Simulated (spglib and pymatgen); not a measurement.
A powder of TbSi₂Rh₃ is hexagonal.

Simulated powder pattern, Co Kα, λ = 1.79026 Å (kinematic, ideal powder, no thermal factors, no anomalous dispersion; the 18 strongest lines at most, above 1 %, up to 2θ = 90°):

| 2θ (°) | I/Imax (%) |
|---|---|
| 28.40 | 5.9 |
| 36.01 | 97 |
| 38.03 | 9.0 |
| 44.20 | 100 |
| 48.14 | 80 |
| 53.38 | 19 |
| 58.76 | 20 |
| 67.41 | 32 |
| 68.72 | 1.7 |
| 72.16 | 3.0 |
| 75.96 | 21 |
| 76.38 | 40 |
| 81.34 | 24 |
| 88.27 | 1.3 |

What lattice and cell parameters give these lines?

Centring P, a = 5.4941 Å, b = 5.4941 Å, c = 3.6494 Å, α = 90.00°, β = 90.00°, γ = 120.00°. Lines: 28.40° (0001), 36.01° (1 0 -1 1), 38.03° (1 1 -2 0), 44.20° (2 0 -2 0), 48.14° (1 1 -2 1), 53.38° (2 0 -2 1), 58.76° (0002), 67.41° (2 1 -3 1), 68.72° (3 0 -3 0), 72.16° (1 1 -2 2), 75.96° (3 0 -3 1), 76.38° (2 0 -2 2), 81.34° (2 2 -4 0), 88.27° (2 2 -4 1). The structure behind the pattern has space group P6/mmm (No. 191); the lines alone need not fix it.

Structure: Materials Project mp-754875, relaxed with DFT. (spglib and pymatgen; tolerance 0.01 Å.)
